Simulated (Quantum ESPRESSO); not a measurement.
**Relaxation of the atoms of a sheet of SnO (4 atoms in the cell) at several settings**

```
CELL_PARAMETERS angstrom
      3.65515     0.00000     0.00000
      0.00000     3.65515     0.00000
      0.00000     0.00000    16.22535
ATOMIC_POSITIONS crystal
  Sn 0.50000 0.00000 0.56858
  Sn 0.00000 0.50000 0.43142
  O  0.00000 0.00000 0.50000
  O  0.50000 0.50000 0.50000
```

Base: PBE, GBRV 1.5 ultrasoft (PBE) pseudopotentials (Quantum ESPRESSO). Its settings: ecutwfc = 40 Ry; ecutrho = 200 Ry; occupations = smearing; smearing = marzari-vanderbilt; degauss = 0.019992 Ry; potentials = {Sn: sn_pbe_v1.4.uspp.F.UPF, O: o_pbe_v1.2.uspp.F.UPF}; K_POINTS = automatic 7 7 1 0 0 0; conv_thr = 1e-10 Ry; mixing_beta = 0.2.

Each line gives the change from the base single point and the result:

- atoms moved at random; calculation: scf → relax; tprnfor: true → default; tstress: true → default; conv_thr: 1e-10 Ry → 7.3e-05 Ry; forc_conv_thr: default → 0.0012 Ry/bohr: largest force (vector length) 0.025 eV/Å; relaxation steps 35; free energy against the base single point -87.0 meV/atom.
- atoms moved at random; calculation: scf → relax; tprnfor: true → default; tstress: true → default; forc_conv_thr: default → 0.00019 Ry/bohr: largest force (vector length) 0.002 eV/Å; relaxation steps 12; free energy against the base single point -87.0 meV/atom.
- atoms moved at random; calculation: scf → relax; tprnfor: true → default; tstress: true → default; forc_conv_thr: default → 0.0012 Ry/bohr: largest force (vector length) 0.030 eV/Å; relaxation steps 7; free energy against the base single point -87.0 meV/atom.

The starting cell was generated: these elements placed on a structure prototype, without a prior relaxation; it need not be a known phase or ordering of this composition. Its lattice was rescaled in the plane by a random factor within 2.5 % of one. In the base run, forces exceed 1 eV/Å.
